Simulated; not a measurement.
AlF, SMILES `[F][Al]` (excited triplet) (charge 0, multiplicity 3). This triplet is an excited state, 3.28 eV above the relaxed singlet at the level composite: frozen-core CCSD(T) with HF/cc-pV5Z and the correlation energy extrapolated as X^-3 from cc-pVQZ and cc-pV5Z, plus CCSDT(Q) minus CCSD(T) in cc-pVTZ // B3LYP-D3(BJ)/def2-TZVP.

Calculation: r2SCAN0/cc-pVTZ // B3LYP-D3(BJ)/def2-TZVP.

Input for the program:
```yaml
crystal:
  periodic: [false, false, false]
  atoms:
    - { symbol: F, position_ang: [0.832727, -0.000004, -0.000003] }
    - { symbol: Al, position_ang: [-0.832727, 0.000004, 0.000003] }
basis:
  gaussian: { orbitals: cc-pVTZ }
hamiltonian:
  xc: r2scan0
magnetization:
  spin_polarized: true
  initial_magnetization: 2
```

Output:

```
Functional definition: r2SCAN0
431 factors; their error is unknown
mean field evaluation 1: about -9308.8721 eV, gradient 2.6e1 eV
mean field evaluation 2: about -9303.0897 eV, gradient 5.1e1 eV
mean field evaluation 4: about -9311.1459 eV, gradient 4.1e-1 eV
mean field evaluation 8: about -9311.1686 eV, gradient 7.8e-3 eV
mean field evaluation 16: about -9311.1686 eV, gradient 2.4e-5 eV
mean field -9311.16862500 eV, -342.1791356320 hartree, gradient 2.4e-5 eV, S^2 2.001175; 0 other end points of the search recorded, 0 dependent functions left out
reference -9311.16863753 eV, -342.1791360924 hartree; 12, 10 occupied and 52, 54 virtual orbitals, 431 factors
Total energy: -9311.16863753 eV, -342.1791360924 hartree
```
